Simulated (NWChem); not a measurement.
System: CH5BO2S; SMILES COB(O)S

```xyz
10

B     -0.5972    -0.0886     0.0485
O     -1.8457    -0.6012     0.1957
H     -1.9035    -1.5526     0.0907
O     -0.4663     1.2486     0.1892
C      0.7519     1.9288     0.0661
H      1.1925     1.7994    -0.9378
H      0.5671     3.0002     0.2275
H      1.4884     1.5865     0.8138
S      0.9060    -1.0940    -0.3266
H      0.3006    -2.2985    -0.3702
```
Atoms are numbered in this order, from 1.

Computed with NWChem. Pople sets run with spherical d functions. Structure relaxed at the PBE0/def2-SVP level. B3LYP is NWChem's, with the RPA form of VWN correlation. Atomic charges in e: unrestrained fits to the electrostatic potential beside Mulliken populations; buried atoms are poorly determined by the fit.

For level Hartree-Fock/6-31G*:

```
Property     Result
-----------  ------
ESP B1         0.76
Mulliken B1    0.68
ESP O2        -0.72
Mulliken O2   -0.72
Mulliken O4   -0.59
Mulliken C5   -0.19
Mulliken S9   -0.26
```

Problem. Estimate the same quantities for level B3LYP/def2-SVP.

Solution. 
| Property | Value |
|---|---|
| ESP B1 | 0.56 |
| Mulliken B1 | 0.01 |
| ESP O2 | -0.62 |
| Mulliken O2 | -0.10 |
| Mulliken O4 | -0.22 |
| Mulliken C5 | 0.18 |
| Mulliken S9 | -0.16 |
